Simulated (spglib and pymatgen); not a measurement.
## K$_{2}$Pt: a form to analyse

```yaml
crystal:
  lattice:
    - [0.00000, 3.78146, 3.78146]
    - [3.78146, 0.00000, 3.78146]
    - [3.78146, 3.78146, 0.00000]
  atoms:
    - { symbol: K, position: [0.75000, 0.75000, 0.75000] }
    - { symbol: K, position: [0.25000, 0.25000, 0.25000] }
    - { symbol: Pt, position: [0.00000, 0.00000, 0.00000] }
```

Compute the reciprocal basis b1, b2, b3 (a_i·b_j = 2π δ_ij).

rows in 1/Å:
```
-0.8308   0.8308   0.8308
 0.8308  -0.8308   0.8308
 0.8308   0.8308  -0.8308
```

Zone volume 2.294 Å⁻³.

How many irreducible k-points remain of a Γ-centred 5×5×5 mesh, with time reversal?

10 of 125.

Which high-symmetry points and path would a band plot use?

Several could match; the one computed here: the path of Hinuma et al. (seekpath, lattice type cF2): Γ–X, X–U, K–Γ, Γ–L, L–W, W–X.

| point | k1 | k2 | k3 |
|---|---|---|---|
| Γ | 0.0000 | 0.0000 | 0.0000 |
| X | 0.5000 | 0.0000 | 0.5000 |
| U | 0.6250 | 0.2500 | 0.6250 |
| K | 0.3750 | 0.3750 | 0.7500 |
| L | 0.5000 | 0.5000 | 0.5000 |
| W | 0.5000 | 0.2500 | 0.7500 |

Structure: Materials Project mp-1062676, relaxed with DFT. Analysis: spglib and pymatgen, 0.01 Å.
